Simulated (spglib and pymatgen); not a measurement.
Total pair distribution g(r) of the ideal crystal, all pairs weighted alike, broadened by a Gaussian of σ = 0.08 Å:

| r (Å) | g(r) |
|---|---|
| 2.0 | 0.00 |
| 2.1 | 0.01 |
| 2.2 | 0.21 |
| 2.3 | 1.70 |
| 2.4 | 2.99 |
| 2.5 | 1.92 |
| 2.6 | 2.51 |
| 2.7 | 1.68 |
| 2.8 | 1.98 |
| 2.9 | 2.95 |
| 3.0 | 1.06 |
| 3.1 | 0.08 |
| 3.2 | 0.00 |
| 3.3 | 0.00 |
| 3.4 | 0.00 |
| 3.5 | 0.00 |
| 3.6 | 0.02 |
| 3.7 | 0.21 |
| 3.8 | 0.58 |
| 3.9 | 0.64 |
| 4.0 | 2.26 |
| 4.1 | 3.41 |
| 4.2 | 1.17 |
| 4.3 | 0.35 |
| 4.4 | 0.44 |
| 4.5 | 0.40 |
| 4.6 | 1.30 |
| 4.7 | 2.36 |
| 4.8 | 2.37 |
| 4.9 | 2.18 |
| 5.0 | 2.22 |
| 5.1 | 0.88 |
| 5.2 | 0.08 |
| 5.3 | 0.00 |
| 5.4 | 0.00 |
| 5.5 | 0.01 |
| 5.6 | 0.14 |
| 5.7 | 0.76 |
| 5.8 | 1.02 |
| 5.9 | 0.35 |
| 6.0 | 0.15 |

Problem. Pick the candidate that matches the pair distribution.
(A) LaOF, P4/nmm, origin choice 1 (No. 129), a = b = 4.0692 Å, c = 5.8139 Å, α = β = γ = 90.00°
(B) LaSF, P4/nmm, origin choice 1 (No. 129), a = b = 4.0487 Å, c = 6.9628 Å, α = β = γ = 90.00°
(C) LaGaO3, R3c, hexagonal axes (No. 161), a = b = 5.5954 Å, c = 13.4645 Å, α = β = 90.00°, γ = 120.00°

Solution. A, LaOF, P4/nmm, origin choice 1 (No. 129), a = b = 4.0692 Å, c = 5.8139 Å, α = β = γ = 90.00°

Other candidates: LaGaO3, DFT-relaxed, Materials Project mp-1078871; LaSF, DFT-relaxed, Materials Project mp-5394.

Structure: Materials Project mp-7100, relaxed with DFT. Analysis: spglib and pymatgen, 0.01 Å.
